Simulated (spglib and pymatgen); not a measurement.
## Cs2MoS4: one structure

Space group Pnma (No. 62); a = 10.1921 Å, b = 7.3025 Å, c = 12.9340 Å, α = β = γ = 90.00°

```json
[
 {"atom": "Cs", "site": "4c", "symmetry": ".m.", "x": "0.1556", "y": "0.2500", "z": "0.6015"},
 {"atom": "Cs", "site": "4c", "symmetry": ".m.", "x": "0.4655", "y": "0.2500", "z": "0.3305"},
 {"atom": "Mo", "site": "4c", "symmetry": ".m.", "x": "0.2472", "y": "0.2500", "z": "0.9213"},
 {"atom": "S", "site": "8d", "symmetry": "1", "x": "0.1664", "y": "0.5065", "z": "0.3510"},
 {"atom": "S", "site": "4c", "symmetry": ".m.", "x": "0.0346", "y": "0.2500", "z": "0.8952"},
 {"atom": "S", "site": "4c", "symmetry": ".m.", "x": "0.2911", "y": "0.2500", "z": "0.0868"}
]
```

Problem. Which lines does a powder of this crystal give with Ag Kα radiation (λ = 0.560885 Å)?

Solution. Simulated powder pattern, Ag Kα, λ = 0.560885 Å (kinematic, ideal powder, no thermal factors, no anomalous dispersion; the 30 strongest lines at most, above 1 %, up to 2θ = 30°):

```csv
2θ (°),I/Imax (%),hkl
6.78,23,(201)
7.35,86,(112)
8.04,31,(202)
8.09,79,(211)
8.66,82,(013)
8.81,100,(020)
9.78,19,(203)
9.79,64,(301)
9.95,56,(004)
10.74,43,(311)
11.13,60,(221)
11.34,16,(114)
11.93,31,(222)
11.98,31,(123)
12.07,35,(303)
13.17,29,(223)
13.19,25,(321)
13.31,21,(024)
14.45,20,(314)
14.88,17,(231)
15.21,19,(033)
16.24,17,(206)
16.59,22,(502)
17.67,29,(040)
18.01,20,(017)
18.51,38,(226)+(431)
18.81,58,(522)
20.24,17,(341)
20.66,30,(515)
24.20,19,(535)
```

The structure is the DFT-relaxed one (GGA, GGA+U or r2SCAN) of Materials Project entry mp-560635. By spglib and pymatgen, symprec 0.01 Å.
